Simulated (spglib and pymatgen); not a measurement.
Space group Imma (No. 74); a = 7.477 Å, b = 7.506 Å, c = 10.787 Å, α = 90.00°, β = 90.00°, γ = 90.00°

```csv
atom,site,symmetry,x,y,z
Cs,4e,mm2,0.0000,0.2500,0.6291
Cr,4c,.2/m.,0.2500,0.2500,0.2500
Fe,4a,2/m..,0.0000,0.0000,0.0000
F,4e,mm2,0.0000,0.2500,0.3109
F,4e,mm2,0.0000,0.7500,0.0785
F,16j,1,0.2030,0.0638,0.1290
```

Task: Treat the ions as point charges Cs +1, Cr +3, Fe +2, F -1: what are the Madelung potentials and the lattice sum per formula unit?

Result: Ewald energy -107.07 eV per CsCrFeF6 (-10331 kJ/mol). Potentials: Cs (4e) -8.68 V, Cr (4c) -29.44 V, Fe (4a) -21.58 V, F (4e at 0.000, 0.250, 0.311) 14.37 V, F (4e at 0.000, 0.750, 0.078) 10.12 V, F (16j) 12.38 V (zero of potential: the cell average). This is the point-charge term alone, without repulsion, polarisation or covalency.

Coordinates from mp-1225950 of the Materials Project (computed, not measured). By spglib and pymatgen, symprec 0.01 Å.
